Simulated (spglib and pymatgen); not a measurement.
**YCo₅ structure problem**

An unreduced description of a crystal follows.

```cif
data_Co5Y
_chemical_formula_sum 'Co5 Y1'
_space_group_name_H-M_alt 'P 1'
_space_group_IT_number 1
_cell_length_a 6.32205
_cell_length_b 4.92756
_cell_length_c 4.92756
_cell_angle_alpha 60.000
_cell_angle_beta 67.063
_cell_angle_gamma 112.937
loop_
_space_group_symop_operation_xyz
  'x, y, z'
loop_
_atom_site_label
_atom_site_type_symbol
_atom_site_fract_x
_atom_site_fract_y
_atom_site_fract_z
_atom_site_occupancy
Co1 Co 0.97881 0.99933 0.28384 1
Co2 Co 0.47881 0.66600 0.95050 1
Co3 Co 0.97881 0.99933 0.78384 1
Co4 Co 0.97881 0.49933 0.28384 1
Co5 Co 0.47881 0.33266 0.61717 1
Y1 Y 0.47881 0.99933 0.28384 1
```

Question: Determine the space group and list the independent atoms.

Answer: Hexagonal, point group 6/mmm, Pearson symbol hP6; the primitive cell holds 6 atoms. Sites, in one of the equivalent choices of origin:

Space group P6/mmm (No. 191); a = 4.928 Å, b = 4.928 Å, c = 3.961 Å, α = 90.00°, β = 90.00°, γ = 120.00°

| atom | site | symmetry | x | y | z |
|---|---|---|---|---|---|
| Y | 1a | 6/mmm | 0.0000 | 0.0000 | 0.0000 |
| Co | 2c | -6m2 | 0.3333 | 0.6667 | 0.0000 |
| Co | 3g | mmm | 0.5000 | 0.5000 | 0.5000 |

Structure: Materials Project mp-2827, relaxed with DFT. (spglib and pymatgen; tolerance 0.01 Å.)
